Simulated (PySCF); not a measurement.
Homolysis of single bonds, series Ga NH2-SiH3. All species are isolated molecules in the gas phase. One relaxed conformer stands for each flexible species; it need not be the lowest. Strings in code marks are SMILES.

The highest occupied spin orbital from two functionals at the same geometries (r2SCAN-D4/def2-TZVP), both in PySCF: PBE-D3(BJ)/def2-TZVP and r2SCAN-D4/def2-TZVP. 

| species | PBE-D3(BJ)/def2-TZVP (eV) | r2SCAN-D4/def2-TZVP (eV) |
|---|---|---|
| radical fragment (`[NH2]`) | -7.08 | -7.41 |
| radical fragment (`[NH2][Ga][NH2]`) | -4.47 | -4.83 |
| radical fragment (`[NH2][Ga][SiH3]`) | -4.41 | -4.73 |
| radical fragment (`[SiH3]`) | -5.30 | -5.65 |
| radical fragment (`[SiH3][Ga][SiH3]`) | -4.43 | -4.75 |

Over these rows, drawn at random from the members with no instability flagged (it was tested for open shells, ions and some series alone), PBE minus r2SCAN-D4: mean +0.34 eV, from +0.31 eV to +0.36 eV.
